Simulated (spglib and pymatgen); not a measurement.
# Tm$_{2}$Cu$_{2}$O$_{5}$: one structure

Space group Pna2₁ (No. 33); a = 10.8181 Å, b = 3.4589 Å, c = 12.4345 Å, α = β = γ = 90.00°

| atom | site | symmetry | x | y | z |
|---|---|---|---|---|---|
| Tm | 4a | 1 | 0.0424 | 0.2235 | 0.1703 |
| Tm | 4a | 1 | 0.2076 | 0.2224 | 0.4982 |
| Cu | 4a | 1 | 0.2384 | 0.1552 | 0.7810 |
| Cu | 4a | 1 | 0.0114 | 0.3404 | 0.8879 |
| O | 4a | 1 | 0.4224 | 0.2280 | 0.0280 |
| O | 4a | 1 | 0.0707 | 0.2756 | 0.7357 |
| O | 4a | 1 | 0.1246 | 0.3341 | 0.3344 |
| O | 4a | 1 | 0.1789 | 0.2191 | 0.9336 |
| O | 4a | 1 | 0.1725 | 0.7244 | 0.1410 |

Primitive lattice vectors (Å):
```
10.8181   0.0000   0.0000
 0.0000   3.4589   0.0000
 0.0000   0.0000  12.4345
```

**Question.** Give the reciprocal lattice vectors (with 2π) and the volume of the Brillouin zone.

**Answer.** rows in 1/Å:
```
0.5808  0.0000  0.0000
0.0000  1.8165  0.0000
0.0000  0.0000  0.5053
```

Zone volume 0.5331 Å⁻³.

**Question.** Reduce the Γ-centred 2×7×2 Monkhorst–Pack mesh by symmetry and time reversal: how many points are left?

**Answer.** 16 of 28.

Structure: Materials Project mp-3120, relaxed with DFT. By spglib and pymatgen, symprec 0.01 Å.
